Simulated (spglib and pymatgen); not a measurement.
An unreduced description of a crystal follows.

```yaml
crystal:
  lattice:
    - [2.81651, -6.64522, 7.15003]
    - [2.19827, 3.47022, 13.11033]
    - [-2.62235, -3.15743, 12.53402]
  atoms:
    - { symbol: Cd, position: [0.05446, 0.79687, 0.30468] }
    - { symbol: Cd, position: [0.15482, 0.24589, 0.35566] }
    - { symbol: I, position: [0.85851, 0.02836, 0.33028] }
    - { symbol: I, position: [0.83659, 0.01440, 0.84424] }
    - { symbol: I, position: [0.97587, 0.44343, 0.15812] }
    - { symbol: I, position: [0.43806, 0.43191, 0.16964] }
    - { symbol: I, position: [0.23341, 0.59933, 0.50222] }
    - { symbol: I, position: [0.77122, 0.61085, 0.49070] }
    - { symbol: I, position: [0.37269, 0.02836, 0.81610] }
    - { symbol: I, position: [0.35077, 0.01440, 0.33006] }
    - { symbol: Rb, position: [0.78843, 0.76464, 0.83691] }
    - { symbol: Rb, position: [0.42085, 0.27812, 0.82343] }
    - { symbol: Rb, position: [0.90696, 0.23776, 0.86379] }
    - { symbol: Rb, position: [0.30232, 0.80500, 0.79655] }
```

Problem. Reduce this cell to its standard setting and name the space group.

Solution. Monoclinic, point group 2/m, Pearson symbol mP14; the primitive cell holds 14 atoms. Sites, in one of the equivalent choices of origin:

Space group P2₁/m (No. 11); a = 8.216 Å, b = 8.410 Å, c = 10.159 Å, α = 90.00°, β = 108.40°, γ = 90.00°

```csv
atom,site,symmetry,x,y,z
Rb,2e,m,0.2164,0.2500,0.5523
Rb,2e,m,0.2567,0.2500,0.0662
Cd,2e,m,0.2245,0.7500,0.3002
I,2e,m,0.5895,0.2500,0.4166
I,4f,1,0.9930,0.0071,0.2390
I,2e,m,0.4220,0.7500,0.1212
```

Coordinates from mp-1209531 of the Materials Project (computed, not measured). Analysis: spglib and pymatgen, 0.01 Å.
